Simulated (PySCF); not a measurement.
Gas-phase reaction: GeCl2 + Br2 = GeBr2 + Cl2

Computed with PySCF and rigid-rotor harmonic-oscillator thermochemistry at 1 bar. † marks an energy on the PBE0/def2-TZVP geometry and frequencies; other levels use their own. CCSD(T) freezes the core. 6-31G* has spherical d functions here. All species are closed-shell singlets. B3LYP is the form with VWN-RPA correlation. Br, Ge: all electrons, no relativistic terms. CCSD(T) isn't extrapolated to the basis-set limit; its ΔH°(298 K) is 69.5 kJ in def2-SVP and 63.6 kJ in def2-TZVPP. The harmonic model lacks anharmonicity and excited electronic states, which grow with temperature; levels with a mode under 35 cm⁻¹ are left out. Soft modes under 120 cm⁻¹ make the harmonic entropy rough for GeBr2.

ΔH° and ΔS° at 298 K: B3LYP/6-31G* 74 kJ, 1 J/K; CCSD(T)/def2-TZVPP† 64 kJ, 1 J/K; M06-2X/def2-TZVP† 63 kJ, 1 J/K.

### Question
With the heat capacities included, give log10 K (1 bar) at 600, 1200, 1400, 1600, 2000 K from B3LYP/6-31G*, CCSD(T)/def2-TZVPP†, M06-2X/def2-TZVP†.

### Answer
| T (K) | B3LYP/6-31G* | CCSD(T)/def2-TZVPP† | M06-2X/def2-TZVP† |
|---|---|---|---|
| 600 | -6.4 | -5.5 | -5.4 |
| 1200 | -3.1 | -2.7 | -2.7 |
| 1400 | -2.7 | -2.3 | -2.3 |
| 1600 | -2.3 | -2.0 | -2.0 |
| 2000 | -1.9 | -1.6 | -1.6 |
